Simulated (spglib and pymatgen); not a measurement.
**Rb2NaNiF6 structure problem**

```
Rb2NaNiF6
1.0
    0.00000     4.25943     4.25943
    4.25943     0.00000     4.25943
    4.25943     4.25943     0.00000
Rb Na Ni F
2 1 1 6
Direct
  0.25000   0.25000   0.25000
  0.75000   0.75000   0.75000
  0.50000   0.50000   0.50000
  0.00000   0.00000   0.00000
  0.77327   0.77327   0.22673
  0.22673   0.22673   0.77327
  0.22673   0.77327   0.77327
  0.77327   0.22673   0.22673
  0.77327   0.22673   0.77327
  0.22673   0.77327   0.22673
```

Task: Give the reciprocal lattice vectors (with 2π) and the volume of the Brillouin zone.

Result: rows in 1/Å:
```
-0.7376   0.7376   0.7376
 0.7376  -0.7376   0.7376
 0.7376   0.7376  -0.7376
```

Zone volume 1.605 Å⁻³.

Task: How many irreducible k-points remain of a Γ-centred 7×7×7 mesh, with time reversal?

Result: 20 of 343.

Task: Which high-symmetry points and path would a band plot use?

Result: Several could match; the one computed here: the path of Hinuma et al. (seekpath, lattice type cF2): Γ–X, X–U, K–Γ, Γ–L, L–W, W–X.

```csv
point,k1,k2,k3
Γ,0.0000,0.0000,0.0000
X,0.5000,0.0000,0.5000
U,0.6250,0.2500,0.6250
K,0.3750,0.3750,0.7500
L,0.5000,0.5000,0.5000
W,0.5000,0.2500,0.7500
```

The structure is the DFT-relaxed one (GGA, GGA+U or r2SCAN) of Materials Project entry mp-556353. Worked out with spglib and pymatgen to 0.01 Å.
